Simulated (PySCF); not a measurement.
Gas-phase reaction: GaH2Cl + HCl → GaHCl2 + H2

Method: PySCF energies plus ideal-gas RRHO corrections (1 bar). † marks an energy on the PBE0/def2-TZVP geometry and frequencies; other levels use their own. CCSD(T) freezes the core. 6-31G* has spherical d functions here. All species are closed-shell singlets. B3LYP is the form with VWN-RPA correlation. Ga: all electrons, no relativistic terms. GaH2Cl, GaHCl2: computed as isolated molecules; such fragments, hydroxides, amides, oligomers or adducts are transient or little studied in the gas. CCSD(T) isn't extrapolated to the basis-set limit; its ΔH°(298 K) is -102.5 kJ in def2-SVP and -101.7 kJ in def2-TZVPP. The harmonic model lacks anharmonicity and excited electronic states, which grow with temperature; levels with a mode under 35 cm⁻¹ are left out.

ΔH° and ΔS° at 298 K: B3LYP/6-31G* -109 kJ, -20 J/K; BLYP/def2-TZVP† -100 kJ, -21 J/K; CCSD(T)/def2-SVP† -102 kJ, -21 J/K; HF/6-31G* -102 kJ, -21 J/K; PBE/def2-TZVP† -102 kJ, -21 J/K.

Task: With the heat capacities included, give log10 K (1 bar) at 600, 1200, 1400, 1800, 2500 K from B3LYP/6-31G*, BLYP/def2-TZVP†, CCSD(T)/def2-SVP†, HF/6-31G*, PBE/def2-TZVP†.

Result: 
| T (K) | B3LYP/6-31G* | BLYP/def2-TZVP† | CCSD(T)/def2-SVP† | HF/6-31G* | PBE/def2-TZVP† |
|---|---|---|---|---|---|
| 600 | 8.6 | 7.8 | 7.9 | 7.9 | 7.9 |
| 1200 | 4.0 | 3.6 | 3.7 | 3.6 | 3.6 |
| 1400 | 3.3 | 3.0 | 3.1 | 3.0 | 3.0 |
| 1800 | 2.5 | 2.2 | 2.3 | 2.2 | 2.2 |
| 2500 | 1.6 | 1.4 | 1.5 | 1.4 | 1.5 |
